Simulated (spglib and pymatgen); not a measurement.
# Tm₂MgSi₂ in P4/mbm

Space group P4/mbm (No. 127); a = b = 7.073 Å, c = 4.139 Å, α = β = γ = 90.00°

```
atom  site  symmetry       x       y       z
----  ----  --------  ------  ------  ------
Tm      4h      m.2m  0.3219  0.1781  0.5000
Mg      2a     4/m..  0.0000  0.0000  0.0000
Si      4g      m.2m  0.1186  0.3814  0.0000
```

Question: Do the factor-group analysis of the Γ-point phonons.

Answer: Point group 4/mmm, 10 atoms in the primitive cell, 30 modes. Γ = 2A1g + 2A2g + 2B1g + 2B2g + 2Eg + A1u + 3A2u + 2B1u + 6Eu. Acoustic: A2u + Eu. IR active: 2A2u + 5Eu. Raman active: 2A1g + 2B1g + 2B2g + 2Eg. Silent: 2A2g + A1u + 2B1u. (Labels as in phonopy's character tables, standard setting.)

Question: State what symmetry allows for the dielectric, piezoelectric and elastic tensors.

Answer: 
```
Property                                                                               Result
------------------------  -------------------------------------------------------------------
Point group                                                                             4/mmm
Centre of inversion                                                                       yes
Chiral (Sohncke) group                                                                     no
Spontaneous polarisation                                                            forbidden
Dielectric tensor                                       2 independent; non-zero ε11, ε22, ε33
Piezoelectric tensor                                                                 all zero
Elastic tensor            6 independent; non-zero C11, C12, C13, C22, C23, C33, C44, C55, C66
```

(Cartesian frame: a along x, b in the xy plane; Voigt indices.)

The structure is the DFT-relaxed one (GGA, GGA+U or r2SCAN) of Materials Project entry mp-1206569. Worked out with spglib and pymatgen to 0.01 Å.
